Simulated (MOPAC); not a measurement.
Job for MOPAC: PM3 on CH3GeNO (SMILES O=C=[N][GeH3]), a point of a torsion scan.

```
PM3 1SCF PRECISE CHARGE=0 THREADS=1
CH3GeNO

O      3.03878199 1    -0.04084909 1     0.09781686 1
C      1.88387671 1    -0.03797231 1     0.05652342 1
N      0.69758740 1    -0.04671518 1     0.00262703 1
Ge    -1.08296751 1     0.02399977 1     0.00346454 1
H     -1.44660282 1     1.41893981 1    -0.38425205 1
H     -1.51469856 1    -0.31763511 1     1.39101810 1
H     -1.52549435 1    -0.98606993 1    -1.00158093 1
```

It printed:

```
*******************************************************************************
 **                                                                           **
 **                              MOPAC v23.2.5                                **
 **                                                                           **
 *******************************************************************************
 ** MOPAC's Digital Object Identifier: https://doi.org/10.5281/zenodo.6511958 **
 **                                                                           **
 ** Please cite the open-source release paper for use of this MOPAC version:  **
 ** J. E. Moussa and J. J. P. Stewart (2026)                                  **
 ** MOPAC: An open-source semiempirical molecular orbital program             **
 ** J. Open Source Softw., 11(119), 8025, https://doi.org/10.21105/joss.08025 **
 *******************************************************************************

                              PM3 CALCULATION RESULTS

 *******************************************************************************
 *  PM3        - The PM3 Hamiltonian to be used
 *
 *
 *
 *                 CHARGE ON SYSTEM = 0
 *
 *
 *
 *  PRECISE    - TIGHTER CRITERIA TO BE USED
 *  1SCF       - DO 1 SCF AND THEN STOP
 *  THREADS=1  - MULTI-THREADING NOT USED
 *  T=         - A TIME OF 172800.0 SECONDS REQUESTED
 *  DUMP=N     - RESTART FILE WRITTEN EVERY 7200.0 SECONDS REQUESTED
 *******************************************************************************
PM3 1SCF PRECISE CHARGE=0 THREADS=1
 CH3GeNO

   ATOM   CHEMICAL          X               Y               Z
  NUMBER   SYMBOL      (ANGSTROMS)     (ANGSTROMS)     (ANGSTROMS)

     1       O          3.03878199  *  -0.04084909  *   0.09781686  *
     2       C          1.88387671  *  -0.03797231  *   0.05652342  *
     3       N          0.69758740  *  -0.04671518  *   0.00262703  *
     4      Ge         -1.08296751  *   0.02399977  *   0.00346454  *
     5       H         -1.44660282  *   1.41893981  *  -0.38425205  *
     6       H         -1.51469856  *  -0.31763511  *   1.39101810  *
     7       H         -1.52549435  *  -0.98606993  *  -1.00158093  *



          CARTESIAN COORDINATES

    NO.       ATOM           X           Y           Z

     1         O          3.0388     -0.0408      0.0978
     2         C          1.8839     -0.0380      0.0565
     3         N          0.6976     -0.0467      0.0026
     4        Ge         -1.0830      0.0240      0.0035
     5         H         -1.4466      1.4189     -0.3843
     6         H         -1.5147     -0.3176      1.3910
     7         H         -1.5255     -0.9861     -1.0016

  H: (PM3): J. J. P. STEWART, J. COMP. CHEM. 10, 209 (1989).
  C: (PM3): J. J. P. STEWART, J. COMP. CHEM. 10, 209 (1989).
  N: (PM3): J. J. P. STEWART, J. COMP. CHEM. 10, 209 (1989).
  O: (PM3): J. J. P. STEWART, J. COMP. CHEM. 10, 209 (1989).
 Ge: (PM3): J. J. P. STEWART, J. COMP. CHEM. 12, 320-341 (1991).

           Empirical Formula: C H3 N O Ge  =     7 atoms



      MOLECULAR POINT GROUP   :   C3v


      RHF CALCULATION, NO. OF DOUBLY OCCUPIED LEVELS = 11


 -------------------------------------------------------------------------------
 PM3 1SCF PRECISE CHARGE=0 THREADS=1
 CH3GeNO



     1SCF WAS SPECIFIED, SO BFGS WAS NOT USED
     SCF FIELD WAS ACHIEVED


                              PM3 CALCULATION
                                                       MOPAC v23.2.5 Linux




          FINAL HEAT OF FORMATION =          6.59182 KCAL/MOL =      27.58017 KJ/MOL


          COSMO AREA              =        113.22 SQUARE ANGSTROMS
          COSMO VOLUME            =         98.69 CUBIC ANGSTROMS

          IONIZATION POTENTIAL    =          9.712409 EV
          HOMO LUMO ENERGIES (EV) =         -9.712 -1.175
          NO. OF FILLED LEVELS    =         11
          MOLECULAR WEIGHT        =        117.6308         POINT GROUP:  C3v

          MOLECULAR DIMENSIONS (Angstroms)

            Atom       Atom       Distance
            H     7    O     1     4.78902
            H     6    H     5     2.48433
            O     1    H     5     2.03721


          SCF CALCULATIONS        =          1





   ATOM   CHEMICAL          X               Y               Z
  NUMBER   SYMBOL      (ANGSTROMS)     (ANGSTROMS)     (ANGSTROMS)

     1       O          3.03878199  *  -0.04084909  *   0.09781686  *
     2       C          1.88387671  *  -0.03797231  *   0.05652342  *
     3       N          0.69758740  *  -0.04671518  *   0.00262703  *
     4      Ge         -1.08296751  *   0.02399977  *   0.00346454  *
     5       H         -1.44660282  *   1.41893981  *  -0.38425205  *
     6       H         -1.51469856  *  -0.31763511  *   1.39101810  *
     7       H         -1.52549435  *  -0.98606993  *  -1.00158093  *

                             CARTESIAN COORDINATES

   1    O        3.038781990    -0.040849090     0.097816860
   2    C        1.883876710    -0.037972310     0.056523420
   3    N        0.697587400    -0.046715180     0.002627030
   4   Ge       -1.082967510     0.023999770     0.003464540
   5    H       -1.446602820     1.418939810    -0.384252050
   6    H       -1.514698560    -0.317635110     1.391018100
   7    H       -1.525494350    -0.986069930    -1.001580930


           Empirical Formula: C H3 N O Ge  =     7 atoms



      MOLECULAR POINT GROUP   :   C3v


                  EIGENVALUES
 -37.91237 -30.74779 -18.89849 -17.21923 -15.86612 -15.86408 -14.85647 -13.15523
 -13.15083  -9.71372  -9.71241  -1.17490   0.12022   0.12895   2.22318   2.65417
   2.65750   4.23195   8.75411


              NET ATOMIC CHARGES AND DIPOLE CONTRIBUTIONS

  ATOM NO.   TYPE          CHARGE      No. of ELECS.   s-Pop       p-Pop
    1          O          -0.300516        6.3005     1.83929     4.46122
    2          C           0.298903        3.7011     1.17496     2.52614
    3          N          -0.365917        5.3659     1.41248     3.95344
    4         Ge           0.510769        3.4892     0.71389     2.77535
    5          H          -0.048524        1.0485     1.04852
    6          H          -0.048520        1.0485     1.04852
    7          H          -0.046196        1.0462     1.04620
 DIPOLE           X         Y         Z       TOTAL
 POINT-CHG.    -4.536     0.108    -0.069     4.538
 HYBRID         0.720     0.022     0.049     0.722
 SUM           -3.816     0.129    -0.020     3.818


          ATOMIC ORBITAL ELECTRON POPULATIONS

     Atom    s        px        py        pz
    1  O   1.83929   1.15338   1.65426   1.65358
    2  C   1.17496   0.87686   0.82474   0.82454
    3  N   1.41248   0.96578   1.49416   1.49350
    4 Ge   0.71389   0.68423   1.04527   1.04584
    5  H   1.04852
    6  H   1.04852
    7  H   1.04620

 **********************
 *                    *
 * JOB ENDED NORMALLY *
 *                    *
 **********************




 == MOPAC DONE ==
```

The run finished.

Cost: around 0.020 core-seconds (rough).
